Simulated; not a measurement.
CCl₂F₂, triplet, at the geometry of the source list (a higher spin typed on purpose: for a closed-shell molecule this is an excited state); CASSCF(2,4)/STO-3G.

Here is a job for the program.
Input for the program:
```yaml
crystal:
  periodic: [false, false, false]
  atoms:
    - {symbol: F, position_ang: [-0.06260000, -0.93670000, -1.01230000]}
    - {symbol: C, position_ang: [-0.01050000, -0.08320000, 0.00470000]}
    - {symbol: F, position_ang: [-0.11460000, -0.79890000, 1.12120000]}
    - {symbol: Cl, position_ang: [-1.36160000, 1.05440000, -0.10460000]}
    - {symbol: Cl, position_ang: [1.54930000, 0.76440000, -0.00890000]}
basis:
  gaussian:
    orbitals: STO-3G
hamiltonian:
  xc: hf
correlation: {active_space: {window: {electrons: 2, orbitals: 4}}}
magnetization: {spin_polarized: false, initial_magnetization: 2}
```

It wrote (shortened):

```
Functional definition: HF
417 factors; integrals over basis functions are off by at most 2.6e-5 eV
mean field evaluation 1: about -31079.7753 eV, gradient 3.0e1 eV
mean field evaluation 2: about -31080.0245 eV, gradient 3.0e1 eV
mean field evaluation 4: about -31084.0554 eV, gradient 2.2e0 eV
mean field evaluation 8: about -31084.1862 eV, gradient 4.5e-1 eV
mean field evaluation 16: about -31084.6348 eV, gradient 3.2e-3 eV
mean field evaluation 32: about -31084.5779 eV, gradient 1.3e0 eV
mean field -31084.63475295 eV, -1142.3392572487 hartree, gradient 2.8e-6 eV, S^2 2.000000; 7 other end points of the search recorded, 0 dependent functions left out
reference -31084.63475295 eV, -1142.3392572487 hartree; 30, 28 occupied and 3, 5 virtual orbitals, 417 factors
state -31084.63475816 eV, -1142.3392574402 hartree
Total energy: -31084.63475816 eV, -1142.3392574402 hartree
```
